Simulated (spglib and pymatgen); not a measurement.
**MnNbGe structure problem**

Space group P-62m (No. 189); a = b = 6.6234 Å, c = 3.6892 Å, α = β = 90.00°, γ = 120.00°

```tsv
atom	site	symmetry	x	y	z
Mn	3f	m2m	0.2489	0.2489	0.0000
Nb	3g	m2m	0.5842	0.5842	0.5000
Ge	2c	-6..	0.3333	0.6667	0.0000
Ge	1b	-62m	0.0000	0.0000	0.5000
```

**Question.** Which lines does a powder of this crystal give with Cu Kα radiation (λ = 1.54184 Å)?

**Answer.** Simulated powder pattern, Cu Kα, λ = 1.54184 Å (kinematic, ideal powder, no thermal factors, no anomalous dispersion; the 30 strongest lines at most, above 1 %, up to 2θ = 90°):

```json
[
 {"2θ (°)": "26.92", "d (Å)": "3.312", "I/Imax (%)": "6.6", "hkl": "(1 1 -2 0)"},
 {"2θ (°)": "31.19", "d (Å)": "2.868", "I/Imax (%)": "11", "hkl": "(2 0 -2 0)"},
 {"2θ (°)": "36.46", "d (Å)": "2.464", "I/Imax (%)": "85", "hkl": "(1 1 -2 1)"},
 {"2θ (°)": "39.81", "d (Å)": "2.264", "I/Imax (%)": "100", "hkl": "(2 0 -2 1)"},
 {"2θ (°)": "41.66", "d (Å)": "2.168", "I/Imax (%)": "37", "hkl": "(2 1 -3 0)"},
 {"2θ (°)": "47.56", "d (Å)": "1.912", "I/Imax (%)": "27", "hkl": "(3 0 -3 0)"},
 {"2θ (°)": "48.72", "d (Å)": "1.869", "I/Imax (%)": "22", "hkl": "(2 1 -3 1)"},
 {"2θ (°)": "49.41", "d (Å)": "1.845", "I/Imax (%)": "26", "hkl": "(0002)"},
 {"2θ (°)": "55.49", "d (Å)": "1.656", "I/Imax (%)": "6.5", "hkl": "(2 2 -4 0)"},
 {"2θ (°)": "57.16", "d (Å)": "1.611", "I/Imax (%)": "1.8", "hkl": "(1 1 -2 2)"},
 {"2θ (°)": "57.97", "d (Å)": "1.591", "I/Imax (%)": "11", "hkl": "(3 1 -4 0)"},
 {"2θ (°)": "59.59", "d (Å)": "1.551", "I/Imax (%)": "3.4", "hkl": "(2 0 -2 2)"},
 {"2θ (°)": "61.37", "d (Å)": "1.511", "I/Imax (%)": "1.2", "hkl": "(2 2 -4 1)"},
 {"2θ (°)": "63.70", "d (Å)": "1.461", "I/Imax (%)": "16", "hkl": "(3 1 -4 1)"},
 {"2θ (°)": "65.04", "d (Å)": "1.434", "I/Imax (%)": "1.7", "hkl": "(4 0 -4 0)"},
 {"2θ (°)": "66.56", "d (Å)": "1.405", "I/Imax (%)": "17", "hkl": "(2 1 -3 2)"},
 {"2θ (°)": "71.00", "d (Å)": "1.328", "I/Imax (%)": "16", "hkl": "(3 0 -3 2)"},
 {"2θ (°)": "71.72", "d (Å)": "1.316", "I/Imax (%)": "1.2", "hkl": "(3 2 -5 0)"},
 {"2θ (°)": "76.03", "d (Å)": "1.252", "I/Imax (%)": "5.5", "hkl": "(4 1 -5 0)"},
 {"2θ (°)": "76.92", "d (Å)": "1.239", "I/Imax (%)": "23", "hkl": "(3 2 -5 1)"},
 {"2θ (°)": "77.46", "d (Å)": "1.232", "I/Imax (%)": "4.8", "hkl": "(2 2 -4 2)"},
 {"2θ (°)": "79.57", "d (Å)": "1.205", "I/Imax (%)": "9.2", "hkl": "(3 1 -4 2)"},
 {"2θ (°)": "81.14", "d (Å)": "1.185", "I/Imax (%)": "5.8", "hkl": "(4 1 -5 1)"},
 {"2θ (°)": "83.94", "d (Å)": "1.153", "I/Imax (%)": "7.1", "hkl": "(1 1 -2 3)"},
 {"2θ (°)": "84.44", "d (Å)": "1.147", "I/Imax (%)": "3.6", "hkl": "(5 0 -5 0)"},
 {"2θ (°)": "85.83", "d (Å)": "1.132", "I/Imax (%)": "1.5", "hkl": "(4 0 -4 2)"},
 {"2θ (°)": "86.02", "d (Å)": "1.130", "I/Imax (%)": "10", "hkl": "(2 0 -2 3)"},
 {"2θ (°)": "88.59", "d (Å)": "1.104", "I/Imax (%)": "2.9", "hkl": "(3 3 -6 0)"},
 {"2θ (°)": "89.46", "d (Å)": "1.095", "I/Imax (%)": "8.2", "hkl": "(5 0 -5 1)"}
]
```

Structure: Materials Project mp-9951, relaxed with DFT. Analysis: spglib and pymatgen, 0.01 Å.
